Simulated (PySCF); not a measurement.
Gas-phase reaction: borazine = 2 BH + H₂BNH₂ + 2 N

Computed with PySCF and rigid-rotor harmonic-oscillator thermochemistry at 1 bar. † marks an energy on the PBE0/def2-TZVP geometry and frequencies; other levels use their own. MP2 freezes the core. Open shells (unrestricted): N (multiplicity 4); the rest are closed-shell singlets. B3LYP is the form with VWN-RPA correlation. H₂BNH₂: computed as isolated molecules; such fragments, hydroxides, amides, oligomers or adducts are transient or little studied in the gas. MP2 isn't extrapolated to the basis-set limit.

MP2/def2-TZVPP† gives ΔH°(298 K) = 2287 kJ.

Problem. What do PBE/def2-SVP, PBE0/def2-SVP†, B3LYP/def2-TZVP† give?

Solution. PBE/def2-SVP: 2440 kJ; PBE0/def2-SVP†: 2380 kJ; B3LYP/def2-TZVP†: 2257 kJ. For scale, ΔH°(298 K) is 2287 kJ at this level, 2281 kJ at ωB97M-V/def2-TZVP†, and runs from 1648 to 3012 kJ over the 18 levels computed.
